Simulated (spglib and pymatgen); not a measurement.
```
CELL_PARAMETERS angstrom
      3.46303     0.00000     0.00000
      0.00000     2.22747     2.96400
      0.00000    -2.22747     2.96400
ATOMIC_POSITIONS crystal
  Tm 0.00000 0.99242 0.99242
  Co 0.50000 0.60877 0.60877
  C  0.50000 0.14482 0.45380
  C  0.50000 0.45380 0.14482
```

Task: Convert this structure to an XYZ file.

Result: 
```xyz
4
Lattice="3.4630 0.0000 0.0000 0.0000 2.2275 2.9640 0.0000 -2.2275 2.9640" Properties=species:S:1:pos:R:3 pbc="T T T"
Tm     0.0000     0.0000     5.8831
Co     1.7315     0.0000     3.6088
C      1.7315    -0.6882     1.7743
C      1.7315     0.6882     1.7743
```

Structure: Materials Project mp-13502, relaxed with DFT. By spglib and pymatgen, symprec 0.01 Å.
